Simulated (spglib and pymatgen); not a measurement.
Simulated powder pattern, Co Kα, λ = 1.79026 Å (kinematic, ideal powder, no thermal factors, no anomalous dispersion; the 14 strongest lines at most, above 1 %, up to 2θ = 90°):

```json
[
 {"2θ (°)": "24.95", "I/Imax (%)": "1.1"},
 {"2θ (°)": "41.31", "I/Imax (%)": "43"},
 {"2θ (°)": "48.86", "I/Imax (%)": "100"},
 {"2θ (°)": "51.19", "I/Imax (%)": "27"},
 {"2θ (°)": "75.31", "I/Imax (%)": "15"},
 {"2θ (°)": "80.78", "I/Imax (%)": "30"},
 {"2θ (°)": "89.73", "I/Imax (%)": "26"}
]
```

Q: To which candidate does the pattern belong?
(A) Y2InCu2, P4/mbm (No. 127), a = b = 7.4667 Å, c = 3.7907 Å, α = β = γ = 90.00°
(B) YIn5Co, P4/mmm (No. 123), a = b = 4.5178 Å, c = 7.4052 Å, α = β = γ = 90.00°
(C) Y3InC, Pm-3m (No. 221), a = b = c = 4.9183 Å, α = β = γ = 90.00°
(D) YInCu4, F-43m (No. 216), a = b = c = 7.1779 Å, α = β = γ = 90.00°

A: D, YInCu4, F-43m (No. 216), a = b = c = 7.1779 Å, α = β = γ = 90.00°

Other candidates: Y3InC, DFT-relaxed, Materials Project mp-19817; YIn5Co, DFT-relaxed, Materials Project mp-1078010; Y2InCu2, DFT-relaxed, Materials Project mp-1079508.

Coordinates from mp-1071645 of the Materials Project (computed, not measured). By spglib and pymatgen, symprec 0.01 Å.
